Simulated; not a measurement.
Band structure of a (111) slab of Ti (cut from a parent of space group no. 194; 20 atoms in the cell).

```
CELL_PARAMETERS angstrom
      5.03661     0.00000     0.00000
      2.51830     9.46844     0.00000
      0.00000     0.00000    20.89320
ATOMIC_POSITIONS crystal
  Ti 0.63766 0.84968 0.38713
  Ti 0.88177 0.36147 0.35240
  Ti 0.67048 0.11736 0.33504
  Ti 0.09305 0.60557 0.36977
  Ti 0.14945 0.82610 0.45659
  Ti 0.39355 0.33789 0.42186
  Ti 0.18227 0.09378 0.40449
  Ti 0.60484 0.58200 0.43922
  Ti 0.66124 0.80252 0.52605
  Ti 0.90534 0.31431 0.49132
  Ti 0.69406 0.07021 0.47395
  Ti 0.11663 0.55841 0.50868
  Ti 0.17303 0.77894 0.59550
  Ti 0.41713 0.29073 0.56078
  Ti 0.20585 0.04662 0.54341
  Ti 0.62842 0.53483 0.57814
  Ti 0.68482 0.75536 0.66496
  Ti 0.92893 0.26715 0.63023
  Ti 0.71764 0.02305 0.61287
  Ti 0.14020 0.51126 0.64760
```

Level of theory: PBE, PAW files (plane waves).

Settings: kpoints.mp_grid.grid = 4 2 1; hamiltonian.xc = pbe; hamiltonian.pseudopotentials = {kind: paw} (the program's default PAW files); scf.occupations.method = methfessel_paxton; scf.occupations.width = 0.01 Ry; kpoints.band_path.npoints = 6.

The starting cell was generated: these elements placed on a structure prototype, without a prior relaxation; it need not be a known phase or ordering of this composition. The slab is cut from that crystal, and its faces are unrelaxed. Its lattice was rescaled in the plane by a random factor within 2.5 % of one. Spin polarisation is off. The two faces of this cut differ, and no dipole correction was used.

Levels in eV from the Fermi level, bands 117 to 124:
| point | 117 | 118 | 119 | 120 | 121 | 122 | 123 | 124 |
|---|---|---|---|---|---|---|---|---|
| Γ | -0.12 | -0.09 | -0.05 | -0.02 | 0.01 | 0.04 | 0.11 | 0.15 |
| X | -0.24 | -0.18 | -0.11 | -0.07 | -0.03 | 0.06 | 0.09 | 0.15 |
| A1 | -0.24 | -0.18 | -0.11 | -0.07 | -0.03 | 0.06 | 0.09 | 0.15 |
| Y | -0.23 | -0.11 | -0.08 | -0.03 | 0.04 | 0.04 | 0.08 | 0.14 |

Bands cross the Fermi level along this path, so the cell is metallic at this level.

Keys are those of the program.
